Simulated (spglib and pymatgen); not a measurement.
Film: Sb, Pm-3m (No. 221), a = b = c = 3.0833 Å, α = β = γ = 90.00°.

Substrate: TiO2, P4₂/mnm (No. 136), a = b = 4.5998 Å, c = 2.9592 Å, α = β = γ = 90.00°; face (100).

Task: How well do low-index faces of Sb match TiO2 (100)? Give a small common cell within about 3 % in length and 1 % in angle.

Result: This is not unique; one that fits is lattice matching after Zur and McGill, cells up to 250 Å², about 3 % in length and 1 % in angle, strain as put on the film; geometry alone, chemistry at the interface ignored.

```csv
film face,film meshes,substrate meshes,area (Å²),side 1 (Å),side 2 (Å),angle (°),strain 1 (%),strain 2 (%)
(001),15,10,136.1,10.94,12.70,78.5,-1.6,-2.9
(110),6,6,81.7,8.88,9.20,90.0,+1.8,-0.5
(111),12,15,204.2,8.88,23.00,90.0,+1.8,+1.5
(211),4,7,95.3,5.47,17.42,89.1,+2.4,-0.1
```

TiO2: Structure: Materials Project mp-2657, relaxed with DFT.

Structure: Materials Project mp-133, relaxed with DFT. By spglib and pymatgen, symprec 0.01 Å.
